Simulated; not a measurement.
Input (CCSDT(Q)/cc-pV(D+d)Z): A basis named .json is the Basis Set Exchange file of that set.

Input for the program:
```yaml
crystal:
  periodic: [false, false, false]
  atoms:
    - {symbol: Si, position_ang: [-0.08235169, 0.19850112, -0.70517687]}
    - {symbol: Cl, position_ang: [0.81069985, -0.08256792, 1.12199856]}
    - {symbol: O, position_ang: [-1.64687285, -0.30388811, -0.81264455]}
    - {symbol: H, position_ang: [0.65795298, -0.59376440, -1.71085724]}
    - {symbol: H, position_ang: [-0.11194398, 1.64950814, -0.98948583]}
basis:
  gaussian:
    orbitals: cc-pV_D+d_Z.json
magnetization: {spin_polarized: true, initial_magnetization: 1}
correlation: {method: ccsdt_q, electrons: outside_noble_gas}
```

Output:

```
Functional definition: HF
integrals: 0.11 GiB planned
1310 factors; integrals over basis functions are off by at most 1.8e-7 eV
mean field: 0.37 GiB planned
mean field evaluation 1: about -22427.5592 eV, gradient 3.2e1 eV
mean field evaluation 2: about -22427.5822 eV, gradient 3.2e1 eV
mean field evaluation 4: about -22434.6933 eV, gradient 8.5e0 eV
mean field evaluation 8: about -22436.0291 eV, gradient 2.5e-1 eV
mean field evaluation 16: about -22427.5636 eV, gradient 3.2e1 eV
mean field evaluation 32: about -22435.8127 eV, gradient 5.9e0 eV
mean field evaluation 64: about -22435.8553 eV, gradient 7.8e-1 eV
mean field evaluation 96: about -22435.6684 eV, gradient 1.3e0 eV
mean field evaluation 128: about -22433.8829 eV, gradient 1.0e-2 eV
mean field evaluation 160: about -22436.0311 eV, gradient 1.6e-2 eV
mean field evaluation 192: about -22432.6249 eV, gradient 1.7e1 eV
mean field -22436.03114467 eV, -824.5089368784 hartree, gradient 1.4e-6 eV, S^2 0.756205; 5 other end points of the search recorded, 0 dependent functions left out
determinant -22436.03114467 eV, -824.5089368784 hartree, with singles and doubles -22447.28303669 eV, -824.9224362835 hartree
determinant -22435.84077375 eV, -824.5019408763 hartree, with singles and doubles -22447.04192131 eV, -824.9135754566 hartree
determinant -22433.88290814 eV, -824.4299906421 hartree, with singles and doubles -22445.22924919 eV, -824.8469609851 hartree
determinant -22436.03114467 eV, -824.5089368784 hartree, with singles and doubles -22447.28628928 eV, -824.9225558140 hartree
determinant -22435.84077375 eV, -824.5019408763 hartree, with singles and doubles -22447.04378913 eV, -824.9136440979 hartree
11 core orbitals not correlated
reference -22436.03114467 eV, -824.5089368784 hartree; 10, 9 occupied and 49, 50 virtual orbitals, 1310 factors
second order -10.12485871 eV of doubles, -0.00000000 eV of singles
coupled cluster: 3.91 GiB planned
cycle   1  -10.89662298 eV  change   -7.7e-1 eV  update   8.5e-2
cycle   2  -11.30901813 eV  change   -4.1e-1 eV  update   3.5e-2
cycle   3  -11.52020001 eV  change   -2.1e-1 eV  update   2.3e-2
cycle   4  -11.51272329 eV  change    7.5e-3 eV  update   1.1e-2
cycle   5  -11.51433527 eV  change   -1.6e-3 eV  update   7.3e-3
cycle   6  -11.52525211 eV  change   -1.1e-2 eV  update   4.3e-3
cycle   7  -11.52620026 eV  change   -9.5e-4 eV  update   2.1e-3
cycle   8  -11.52601492 eV  change    1.9e-4 eV  update   1.0e-3
cycle   9  -11.52653594 eV  change   -5.2e-4 eV  update   6.5e-4
cycle  10  -11.52634233 eV  change    1.9e-4 eV  update   3.8e-4
cycle  11  -11.52642100 eV  change   -7.9e-5 eV  update   2.2e-4
cycle  12  -11.52644952 eV  change   -2.9e-5 eV  update   1.1e-4
cycle  13  -11.52642947 eV  change    2.0e-5 eV  update   5.1e-5
cycle  14  -11.52644835 eV  change   -1.9e-5 eV  update   2.9e-5
cycle  15  -11.52648304 eV  change   -3.5e-5 eV  update   1.6e-5
cycle  16  -11.52649422 eV  change   -1.1e-5 eV  update   9.3e-6
cycle  17  -11.52649715 eV  change   -2.9e-6 eV  update   4.9e-6
cycle  18  -11.52649668 eV  change    4.7e-7 eV  update   2.8e-6
cycle  19  -11.52649541 eV  change    1.3e-6 eV  update   1.5e-6
perturbative correction -0.02228787 eV, -0.0008190643 hartree
Total energy: -22447.57992796 eV, -824.9333468363 hartree
```
